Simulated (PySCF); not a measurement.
Gas-phase reaction: 2 NH2 + 3 SnCl2 → SnH2 + 2 SnCl3 + N2H2

Computed with PySCF and rigid-rotor harmonic-oscillator thermochemistry at 1 bar. † marks an energy on the PBE0/def2-TZVP geometry and frequencies; other levels use their own. MP2 and CCSD(T) freeze the core. Open shells (unrestricted): NH2 (multiplicity 2), SnCl3 (multiplicity 2); the rest are closed-shell singlets. Sn: scalar-relativistic def2 core potential, no spin-orbit coupling. SnH2, SnCl3: computed as isolated molecules; such fragments, hydroxides, amides, oligomers or adducts are transient or little studied in the gas. MP2 isn't extrapolated to the basis-set limit; its ΔH°(298 K) is 95.9 kJ in def2-SVP and 175.7 kJ in def2-TZVPP. CCSD(T) isn't extrapolated to the basis-set limit. The harmonic model lacks anharmonicity and excited electronic states, which grow with temperature; levels with a mode under 35 cm⁻¹ are left out. Soft modes under 120 cm⁻¹ make the harmonic entropy rough for SnCl2, SnCl3.

ΔH° and ΔS° at 298 K: BLYP/def2-TZVP† 191 kJ, -157 J/K; CCSD(T)/def2-SVP† 114 kJ, -157 J/K; M06-2X/def2-TZVP† 121 kJ, -157 J/K; MP2/def2-SVP† 96 kJ, -157 J/K; MP2/def2-TZVPP† 176 kJ, -157 J/K; PBE/def2-SVP 117 kJ, -153 J/K.

Task: With the heat capacities included, give log10 K (1 bar) at 500, 600, 800, 1200, 1400 K from BLYP/def2-TZVP†, CCSD(T)/def2-SVP†, M06-2X/def2-TZVP†, MP2/def2-SVP†, MP2/def2-TZVPP†, PBE/def2-SVP.

Result: 
```tsv
T (K)	BLYP/def2-TZVP†	CCSD(T)/def2-SVP†	M06-2X/def2-TZVP†	MP2/def2-SVP†	MP2/def2-TZVPP†	PBE/def2-SVP
500	-28.2	-20.2	-20.9	-18.2	-26.6	-20.2
600	-24.9	-18.2	-18.8	-16.6	-23.5	-18.2
800	-20.7	-15.6	-16.1	-14.4	-19.6	-15.6
1200	-16.4	-13.0	-13.3	-12.2	-15.7	-12.9
1400	-15.1	-12.2	-12.5	-11.6	-14.5	-12.1
```
